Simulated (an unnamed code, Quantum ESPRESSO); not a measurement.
An unnamed-code input for a self-consistent single point of TlF (P1, 4 atoms in the cell) (DFT, PBEsol, plane waves, PAW files made with PBE):

Input for the unnamed code:
```yaml
# TlF
crystal:
  lattice:
    - [6.189837, 0.000000, 0.000000]
    - [0.000000, 2.653943, 2.682721]
    - [0.000000, -2.653943, 2.682721]
  atoms:
    - { symbol: Tl, position: [0.243714, 0.477362, 0.972209] }
    - { symbol: Tl, position: [0.751617, 0.954837, 0.467332] }
    - { symbol: F, position: [0.648469, 0.444812, 0.954010] }
    - { symbol: F, position: [0.356200, 0.958989, 0.442450] }
kpoints:
  mp_grid: { grid: [3, 5, 5] }
hamiltonian:
  xc: pbesol
  pseudopotentials: { paw: { folder: ./paw }, kind: paw }
scf:
  occupations: { method: fermi_dirac, width: 0.02 }
output:
  forces: true
  eigenvalues: true
  stress: true
```

Question: Write the same calculation as an input for Quantum ESPRESSO.

Answer: One input that does it (others would too):

```fortran
&CONTROL
   calculation = 'scf',
   outdir = './tmp/',
   pseudo_dir = './',
   tprnfor = .true.,
   tstress = .true.,
/
&SYSTEM
   ibrav = 0,
   nat = 4,
   ntyp = 2,
   ecutwfc = 40,
   ecutrho = 200,
   occupations = 'smearing',
   smearing = 'fermi-dirac',
   degauss = 0.00147,
/
&ELECTRONS
   conv_thr = 1.0d-9,
   mixing_beta = 0.4,
/
ATOMIC_SPECIES
Tl   204.3800  tl_pbesol_v1.2.uspp.F.UPF
F     18.9984  f_pbesol_v1.4.uspp.F.UPF
ATOMIC_POSITIONS {crystal}
Tl    0.243714000    0.477362000    0.972209000
Tl    0.751617000    0.954837000    0.467332000
F     0.648469000    0.444812000    0.954010000
F     0.356200000    0.958989000    0.442450000
K_POINTS {automatic}
3 5 5  0 0 0
CELL_PARAMETERS {angstrom}
   6.189837000     0.000000000     0.000000000
   0.000000000     2.653943000     2.682721000
   0.000000000    -2.653943000     2.682721000
```

Basis, cutoffs, solver keys and any potentials are the target program's own. This input uses DFT, PBEsol, plane waves, GBRV 1.5 ultrasoft (PBESOL) pseudopotentials.

The starting cell comes from a database of computed structures (which also holds hypothetical and non-ambient phases and stackings), without a prior relaxation at this level. Its atoms were displaced at random from the sites of space group no. 39. For this run, on top of that: lattice scaled by 0.98.
